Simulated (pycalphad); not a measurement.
Source of the numbers: pycalphad with the COST 507 light-alloy database (1999); pressure 1 atm. These are 1990s assessments: newer ones move some temperatures and phases. Phase fractions are per mole of atoms. Kinetics are ignored, which matters at the lower temperatures.

Q: Give the equilibrium state of Al-4.39Li-0.4Cu (at.%) at 550 K.

A: FCC_A1, fraction 0.965, with 3.4 Li, 0.01 Cu at.%; ALCULI_T2, fraction 0.035, with 32.0 Li, 11.0 Cu at.%.

Q: Give the equilibrium state of Al-4.39Li-0.4Cu (at.%) at 400 K.

A: FCC_A1, fraction 0.916, with 1.0 Li, <0.01 Cu at.%; ALLI, fraction 0.048, with 47.4 Li, no Cu at.%; ALCULI_T2, fraction 0.036, with 32.0 Li, 11.0 Cu at.%.

Database names, with the compositions (at.%) that they take in these runs: ALCULI_T2: Al 57 Li 32 Cu 11; ALLI: Al 53 Li 47. FCC_A1 is fcc. An entry "none" or "no" means that the model of the phase leaves that element out.
